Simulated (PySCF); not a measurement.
C₂H₂, SMILES [C]=C (connectivity only; charge and spin as stated), neutral, multiplicity 1. Atoms are numbered in the order given.

```xyz
4

C      0.0000     0.0000    -0.4747
C      0.0000     0.0000     0.8158
H      0.0000    -0.9401    -1.0233
H      0.0000     0.9401    -1.0233
```

The structure is a stationary point at PBE0-D3(BJ)/def2-TZVPD. The isomer is the one that the SMILES or the coordinates give; other isomers of the formula were not compared.

Level of theory: PySCF with CAM-B3LYP/def2-TZVPD.

Mulliken values depend strongly on the basis, most of all with diffuse functions as here. ESP charges are fitted to the potential on shells at 1.4 to 2.0 van der Waals radii. Atomic charges (e):

```
atom  ESP fit  Mulliken    IAO
----  -------  --------  -----
C1        [?]     -0.40  -0.42
C2        [?]     -0.11  -0.01
H3        [?]      0.25   0.21
H4        [?]      0.25   0.21
```

Task: Some entries are withheld; supply them. (An estimate is asked for; the answer gives what the named calculation found.)

Result: 
- C1, ESP fit: -0.32
- C2, ESP fit: -0.19
- H3, ESP fit: 0.25
- H4, ESP fit: 0.25
